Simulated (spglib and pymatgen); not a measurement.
Space group P6₃ (No. 173); a = 9.7620 Å, b = 9.7620 Å, c = 6.1437 Å, α = 90.00°, β = 90.00°, γ = 120.00°

```csv
atom,site,symmetry,x,y,z
Sm,6c,1,0.3728,0.2205,0.3213
Ga,2b,3..,0.3333,0.6667,0.3952
Co,2a,3..,0.0000,0.0000,0.0011
S,6c,1,0.5192,0.0884,0.0470
S,2b,3..,0.3333,0.6667,0.0288
S,6c,1,0.0917,0.2201,0.2436
```

Expand the sites to the full conventional cell.

24 atoms, in fractional coordinates:

```
atom       x       y       z
----  ------  ------  ------
Sm    0.1523  0.3728  0.8213
Sm    0.2205  0.8477  0.8213
Sm    0.3728  0.2205  0.3213
Sm    0.6272  0.7795  0.8213
Sm    0.7795  0.1523  0.3213
Sm    0.8477  0.6272  0.3213
Ga    0.3333  0.6667  0.3952
Ga    0.6667  0.3333  0.8952
Co    0.0000  0.0000  0.0011
Co    0.0000  0.0000  0.5011
S     0.0884  0.5692  0.5470
S     0.4308  0.5192  0.5470
S     0.4808  0.9116  0.5470
S     0.5192  0.0884  0.0470
S     0.5692  0.4808  0.0470
S     0.9116  0.4308  0.0470
S     0.3333  0.6667  0.0288
S     0.6667  0.3333  0.5288
S     0.0917  0.2201  0.2436
S     0.1284  0.9083  0.2436
S     0.2201  0.1284  0.7436
S     0.7799  0.8716  0.2436
S     0.8716  0.0917  0.7436
S     0.9083  0.7799  0.7436
```

Structure: Materials Project mp-1191739, relaxed with DFT. Analysis: spglib and pymatgen, 0.01 Å.
